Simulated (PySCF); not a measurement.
Gas-phase reaction: SnI4 + 4 SnF3 = 2 SnI2 + 3 SnF4

Energies from PySCF, thermal terms from the rigid-rotor harmonic-oscillator model, ideal gas at 1 bar. † marks an energy on the PBE0/def2-TZVP geometry and frequencies; other levels use their own. MP2 and CCSD(T) freeze the core. Open shells (unrestricted): SnF3 (multiplicity 2); the rest are closed-shell singlets. I, Sn: scalar-relativistic def2 core potential, no spin-orbit coupling. SnF3: computed as isolated molecules; such fragments, hydroxides, amides, oligomers or adducts are transient or little studied in the gas. MP2 isn't extrapolated to the basis-set limit; its ΔH°(298 K) is -315.0 kJ in def2-SVP and -337.5 kJ in def2-TZVPP. CCSD(T) isn't extrapolated to the basis-set limit. The harmonic model lacks anharmonicity and excited electronic states, which grow with temperature; levels with a mode under 35 cm⁻¹ are left out. Soft modes under 120 cm⁻¹ make the harmonic entropy rough for SnI4, SnI2.

ΔH° and ΔS° at 298 K: CCSD(T)/def2-SVP† -331 kJ, -48 J/K; HF/def2-TZVP† -244 kJ, -48 J/K; MP2/def2-TZVPP† -338 kJ, -48 J/K; PBE/def2-SVP -260 kJ, -51 J/K.

Q: With the heat capacities included, give log10 K (1 bar) at 800, 1000, 1200, 1800, 2500 K from CCSD(T)/def2-SVP†, HF/def2-TZVP†, MP2/def2-TZVPP†, PBE/def2-SVP.

A: 
| T (K) | CCSD(T)/def2-SVP† | HF/def2-TZVP† | MP2/def2-TZVPP† | PBE/def2-SVP |
|---|---|---|---|---|
| 800 | 19.0 | 13.3 | 19.4 | 14.2 |
| 1000 | 14.7 | 10.1 | 15.0 | 10.8 |
| 1200 | 11.7 | 8.0 | 12.0 | 8.5 |
| 1800 | 6.9 | 4.4 | 7.1 | 4.7 |
| 2500 | 4.2 | 2.4 | 4.3 | 2.5 |
